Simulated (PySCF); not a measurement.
Gas-phase reaction: 2 (CH₃)₃SiH + 2 CCl₄ + Si₂C ⇌ 4 SiH₂Cl₂ + 3 C₃H₄ (allene)

Method: PySCF energies plus ideal-gas RRHO corrections (1 bar). † marks an energy on the PBE0/def2-TZVP geometry and frequencies; other levels use their own. MP2 and CCSD(T) freeze the core. 6-31G* has spherical d functions here. All species are closed-shell singlets. B3LYP is the form with VWN-RPA correlation. MP2 isn't extrapolated to the basis-set limit. CCSD(T) isn't extrapolated to the basis-set limit. Warning, large T1 diagnostic: Si₂C (CCSD(T)/def2-SVP†). Warning, point group unlike the PBE0 one: Si₂C (B3LYP/6-31G*).

```csv
level,"ΔH°(298 K), kJ"
B3LYP/6-31G*,-763
B3LYP/def2-TZVP†,…
CCSD(T)/def2-SVP†,-744
HF/def2-TZVP†,-1021
MP2/def2-SVP†,…
MP2/def2-TZVPP†,…
PBE/def2-TZVP†,-733
PBE0/def2-SVP†,-726
r2SCAN/def2-TZVP†,…
ωB97M-V/def2-TZVP†,-758
ωB97X-V/def2-TZVP†,-771
```

### Question
Some entries are withheld; supply them.

### Answer

- B3LYP/def2-TZVP†, ΔH°(298 K), kJ: -854
- MP2/def2-SVP†, ΔH°(298 K), kJ: -710
- MP2/def2-TZVPP†, ΔH°(298 K), kJ: -728
- r2SCAN/def2-TZVP†, ΔH°(298 K), kJ: -791
